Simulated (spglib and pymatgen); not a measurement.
Simulated powder pattern, Cu Kα1, λ = 1.54056 Å (kinematic, ideal powder, no thermal factors, no anomalous dispersion; the 14 strongest lines at most, above 1 %, up to 2θ = 90°):

| 2θ (°) | I/Imax (%) |
|---|---|
| 26.98 | 38 |
| 31.44 | 59 |
| 33.05 | 100 |
| 33.23 | 21 |
| 35.68 | 57 |
| 37.29 | 92 |
| 42.93 | 24 |
| 53.76 | 16 |
| 54.82 | 14 |
| 55.02 | 13 |
| 55.46 | 24 |
| 58.26 | 33 |
| 68.18 | 29 |
| 69.66 | 16 |

To which candidate does the pattern belong?
A. Ho2AlNi2, Immm (No. 71), a = 4.1510 Å, b = 5.3402 Å, c = 8.2053 Å, α = β = γ = 90.00°
B. Ho5Ni2Bi, I4/mcm (No. 140), a = b = 7.6191 Å, c = 13.3855 Å, α = β = γ = 90.00°
C. Ho(NiGe)2, I4/mmm (No. 139), a = b = 4.0248 Å, c = 9.6990 Å, α = β = γ = 90.00°
D. Hf6NiBi2, P-62m (No. 189), a = b = 7.7689 Å, c = 3.6612 Å, α = β = 90.00°, γ = 120.00°

B, Ho5Ni2Bi, I4/mcm (No. 140), a = b = 7.6191 Å, c = 13.3855 Å, α = β = γ = 90.00°

Other candidates: Hf6NiBi2, DFT-relaxed, Materials Project mp-1205957; Ho(NiGe)2, DFT-relaxed, Materials Project mp-4291; Ho2AlNi2, DFT-relaxed, Materials Project mp-1069801.

Structure: Materials Project mp-1189131, relaxed with DFT. By spglib and pymatgen, symprec 0.01 Å.
